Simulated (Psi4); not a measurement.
C3H12AlN, charge +1, doublet, geometry from GFN2-xTB (such geometries of metal compounds can be far from the true shape) (a state made from the parent by changing its charge; the spin is typed, not shown lowest); B3LYP/3-21G run with Psi4.

Here is a job for Psi4.
```
memory 2 GB

molecule mol {
1 2
Al   -0.142130    0.069631    0.117655
C     0.059095    2.062369   -0.135822
H     1.055196    2.396970    0.157906
H    -0.674458    2.560241    0.499045
H    -0.130733    2.345888   -1.172160
C     0.423976   -0.656757    1.914215
H     1.394530   -0.255588    2.210023
H     0.467910   -1.746869    1.900881
H    -0.317159   -0.349248    2.652586
C    -1.790194   -0.765238   -0.696363
H    -2.657540   -0.423231   -0.130877
H    -1.746383   -1.853876   -0.638381
H    -1.912383   -0.459390   -1.736545
N     1.337364   -0.655189   -1.107063
H     1.363859   -1.676747   -1.119988
H     2.266873   -0.344014   -0.817869
H     1.219171   -0.355259   -2.076868
}

set {
  basis 3-21g
  reference uks
}

energy('b3lyp')
print_variables()
```

Output, abridged:

```
   => Loading Basis Set <=

    Name: 3-21G
    Role: ORBITAL
    Keyword: BASIS

         ---------------------------------------------------------
                                   SCF
               by Justin Turney, Rob Parrish, Andy Simmonett
                          and Daniel G. A. Smith
                              UKS Reference
         ---------------------------------------------------------

  ==> Geometry <==

    Molecular point group: c1
    Full point group: C1

    Geometry (in Angstrom), charge = 1, multiplicity = 2:

       Center              X                  Y                   Z               Mass
    ------------   -----------------  -----------------  -----------------  -----------------
         AL          -0.136946948856     0.067091715773     0.113364285606    26.981538530000
         C            0.064278051144     2.059829715773    -0.140112714394    12.000000000000
         H            1.060379051144     2.394430715773     0.153615285606     1.007825032230
         H           -0.669274948856     2.557701715773     0.494754285606     1.007825032230
         H           -0.125549948856     2.343348715773    -1.176450714394     1.007825032230
         C            0.429159051144    -0.659296284227     1.909924285606    12.000000000000
         H            1.399713051144    -0.258127284227     2.205732285606     1.007825032230
         H            0.473093051144    -1.749408284227     1.896590285606     1.007825032230
         H           -0.311975948856    -0.351787284227     2.648295285606     1.007825032230
         C           -1.785010948856    -0.767777284227    -0.700653714394    12.000000000000
         H           -2.652356948856    -0.425770284227    -0.135167714394     1.007825032230
         H           -1.741199948856    -1.856415284227    -0.642671714394     1.007825032230
         H           -1.907199948856    -0.461929284227    -1.740835714394     1.007825032230
         N            1.342547051144    -0.657728284227    -1.111353714394    14.003074004430
         H            1.369042051144    -1.679286284227    -1.124278714394     1.007825032230
         H            2.272056051144    -0.346553284227    -0.822159714394     1.007825032230
         H            1.224354051144    -0.357798284227    -2.081158714394     1.007825032230

  Running in c1 symmetry.

  Rotational constants: A =      0.09083  B =      0.09083  C =      0.08505 [cm^-1]
  Rotational constants: A =   2723.01646  B =   2723.01615  C =   2549.84101 [MHz]
  Nuclear repulsion =  234.416532017698785

  Charge       = 1
  Multiplicity = 2
  Electrons    = 49
  Nalpha       = 25
  Nbeta        = 24

  ==> Algorithm <==

  SCF Algorithm Type is DF.
  DIIS enabled.
  MOM disabled.
  Fractional occupation disabled.
  Guess Type is SAD.
  Energy threshold   = 1.00e-06
  Density threshold  = 1.00e-06
  Integral threshold = 1.00e-12

  ==> Primary Basis <==

  Basis Set: 3-21G
    Blend: 3-21G
    Number of shells: 51
    Number of basis functions: 73
    Number of Cartesian functions: 73
    Spherical Harmonics?: false
    Max angular momentum: 1

  ==> DFT Potential <==

   => LibXC <=

    Version 7.1.2
    S. Lehtola, C. Steigemann, M. J. T. Oliveira, and M. A. L. Marques,  SoftwareX 7, 1–5 (2018) (10.1016/j.softx.2017.11.002)

   => Composite Functional: B3LYP <=

    B3LYP Hyb-GGA Exchange-Correlation Functional

    P. J. Stephens, F. J. Devlin, C. F. Chabalowski, and M. J. Frisch,  J. Phys. Chem. 98, 11623 (1994) (10.1021/j100096a001)

    Deriv               =              1
    GGA                 =           TRUE
    Meta                =          FALSE

    Exchange Hybrid     =           TRUE
    MP2 Hybrid          =          FALSE

   => Exchange Functionals <=

    0.0800   Slater exchange
    0.7200         Becke 88

   => Exact (HF) Exchange <=

    0.2000               HF

   => Correlation Functionals <=

    0.1900   Vosko, Wilk & Nusair (VWN5_RPA)
    0.8100   Lee, Yang & Parr

   => LibXC Density Thresholds  <==

    XC_HYB_GGA_XC_B3LYP:  1.00E-15

   => Molecular Quadrature <=

    Radial Scheme          =       TREUTLER
    Pruning Scheme         =           NONE
    Nuclear Scheme         =       TREUTLER

    Blocking Scheme        =         OCTREE
    BS radius alpha        =              1
    Pruning alpha          =              1
    Radial Points          =             75
    Spherical Points       =            302
    Total Points           =         363330
    Total Blocks           =           2677
    Max Points             =            256
    Max Functions          =             70
    Weights Tolerance      =       1.00E-15

   => Loading Basis Set <=

    Name: (3-21G AUX)
    Role: JKFIT
    Keyword: DF_BASIS_SCF

  ==> Integral Setup <==

  SCF_SUBTYPE=INCORE selected. In-core MEM_DF algorithm will be used.
  Using in-core AOs.

  ==> MemDFJK: Density-Fitted J/K Matrices <==

    J tasked:                   Yes
    K tasked:                   Yes
    wK tasked:                   No
    Algorithm:                 Core
    Schwarz Cutoff:           1E-12
    Mask sparsity (%):       3.4528
    Fitting Condition:        1E-10

   => Auxiliary Basis Set <=

  Basis Set: (3-21G AUX)
    Blend: DEF2-UNIVERSAL-JKFIT
    Number of shells: 210
    Number of basis functions: 755
    Number of Cartesian functions: 755
    Spherical Harmonics?: false
    Max angular momentum: 4

  Minimum eigenvalue in the overlap matrix is 2.4304625350E-02.
  Reciprocal condition number of the overlap matrix is 5.4907193656E-03.
    Using symmetric orthogonalization.

  ==> Pre-Iterations <==

  SCF Guess: Superposition of Atomic Densities via on-the-fly atomic UHF (no occupation information).

   -------------------------
    Irrep   Nso     Nmo
   -------------------------
     A         73      73
   -------------------------
    Total      73      73
   -------------------------

  ==> Iterations <==

                           Total Energy        Delta E     RMS |[F,P]|

   @DF-UKS iter SAD:  -415.34989905580386   -4.15350e+02   0.00000e+00
   @DF-UKS iter   1:  -415.76696772741661   -4.17069e-01   1.33436e-02 DIIS/ADIIS
   @DF-UKS iter   2:  -415.58162344595775    1.85344e-01   1.45720e-02 DIIS/ADIIS
   @DF-UKS iter   3:  -416.16524812552046   -5.83625e-01   3.71440e-03 DIIS/ADIIS
   @DF-UKS iter   4:  -416.17532550654676   -1.00774e-02   3.40298e-03 DIIS/ADIIS
   @DF-UKS iter   5:  -416.18724405020197   -1.19185e-02   2.79616e-03 DIIS/ADIIS
   @DF-UKS iter   6:  -416.20666392430928   -1.94199e-02   1.71265e-03 DIIS/ADIIS
   @DF-UKS iter   7:  -416.21164851510144   -4.98459e-03   1.18664e-03 DIIS/ADIIS
   @DF-UKS iter   8:  -416.21384477790451   -2.19626e-03   9.36694e-04 DIIS/ADIIS
   @DF-UKS iter   9:  -416.21763053753580   -3.78576e-03   3.27526e-04 DIIS/ADIIS
   @DF-UKS iter  10:  -416.21805397958133   -4.23442e-04   2.92834e-04 DIIS/ADIIS
   @DF-UKS iter  11:  -416.21834890074132   -2.94921e-04   2.86542e-04 DIIS/ADIIS
   @DF-UKS iter  12:  -416.21857406547258   -2.25165e-04   2.45327e-04 DIIS/ADIIS
   @DF-UKS iter  13:  -416.21890699043149   -3.32925e-04   1.15398e-04 DIIS/ADIIS
   @DF-UKS iter  14:  -416.21897519600685   -6.82056e-05   4.38387e-05 DIIS
   @DF-UKS iter  15:  -416.21898684851249   -1.16525e-05   3.99544e-06 DIIS
   @DF-UKS iter  16:  -416.21898694036236   -9.18499e-08   1.56222e-06 DIIS
   @DF-UKS iter  17:  -416.21898692312396    1.72384e-08   2.28284e-06 DIIS
   @DF-UKS iter  18:  -416.21898695249172   -2.93678e-08   4.77098e-07 DIIS
  Energy and wave function converged.

  ==> Post-Iterations <==

   Electrons on quadrature grid:
      Nalpha   =   24.9999735147 ; deviation = -2.649e-05
      Nbeta    =   23.9999743885 ; deviation = -2.561e-05
      Ntotal   =   48.9999479032 ; deviation = -5.210e-05

   @Spin Contamination Metric:   5.143770158E-03
   @S^2 Expected:                7.500000000E-01
   @S^2 Observed:                7.551437702E-01
   @S   Expected:                5.000000000E-01
   @S   Observed:                5.000000000E-01

    Orbital Energies [Eh]
    ---------------------

    Alpha Occupied:

[...]
      25A     -0.437895

    Alpha Virtual:

[...]
    Beta Occupied:

[...]
    Beta Virtual:

[...]
      73A      2.141210

    Final Occupation by Irrep:
              A
    DOCC [    24 ]
    SOCC [     1 ]
    NA   [    25 ]
    NB   [    24 ]

  @DF-UKS Final Energy:  -416.21898695249172

   => Energetics <=

    Nuclear Repulsion Energy =            234.4165320176987848
    One-Electron Energy =               -1026.3167041886229072
    Two-Electron Energy =                 412.7939210193085273
    DFT Exchange-Correlation Energy =     -37.1127358008760737
    Empirical Dispersion Energy =           0.0000000000000000
    VV10 Nonlocal Energy =                  0.0000000000000000
    Total Energy =                       -416.2189869524917185

  UHF NO Occupations:
  HONO-2 :   23  A 1.9995151
  HONO-1 :   24  A 1.9982307
  HONO-0 :   25  A 1.0000000
  LUNO+0 :   26  A 0.0017693
  LUNO+1 :   27  A 0.0004849
  LUNO+2 :   28  A 0.0001058
  LUNO+3 :   29  A 0.0000719

Computation Completed

Properties will be evaluated at   0.000000,   0.000000,   0.000000 [a0]

Properties computed using the SCF density matrix

 Multipole Moments:

 ------------------------------------------------------------------------------------
     Multipole            Electronic (a.u.)      Nuclear  (a.u.)        Total (a.u.)
 ------------------------------------------------------------------------------------

 L = 1.  Multiply by 2.5417464519 to convert [e a0] to [Debye]
 Dipole X            :          0.8737554            0.4897330            1.3634884
 Dipole Y            :         -0.5660018           -0.2399257           -0.8059275
 Dipole Z            :         -0.0227701           -0.4054005           -0.4281707
 Magnitude           :                                                    1.6407163

 ------------------------------------------------------------------------------------

  Variable Map:
  ----------------------------------------------------------------------------
[...]
  Array Variable Map:
  ----------------------------------------------------------------------------
[...]
[...]
```
